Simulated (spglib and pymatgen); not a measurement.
Space group R3m, hexagonal axes (No. 160); a = 9.5043 Å, b = 9.5043 Å, c = 3.1266 Å, α = 90.00°, β = 90.00°, γ = 120.00°

```tsv
atom	site	symmetry	x	y	z
Ni	9b	.m	0.1752	0.0876	0.4845
S	9b	.m	0.1119	0.2239	0.0073
```

Q: What layers does a cut along (110) meet, and what is the surface unit cell?

A: Surface mesh 3.127 Å × 5.585 Å, angle 100.8°, area 17.16 Å². The stacking repeats (up to a lateral shift) every 4.752 Å. Layers (atoms within 0.1 Å grouped), per mesh:

```tsv
layer	height (Å)	atoms	gap to next (Å)
1	0.00	S	0.35
2	0.35	Ni	1.25
3	1.60	Ni S	1.25
4	2.84	Ni	0.35
5	3.19	S	1.56
```

Coordinates from mp-1547 of the Materials Project (computed, not measured). Worked out with spglib and pymatgen to 0.01 Å.
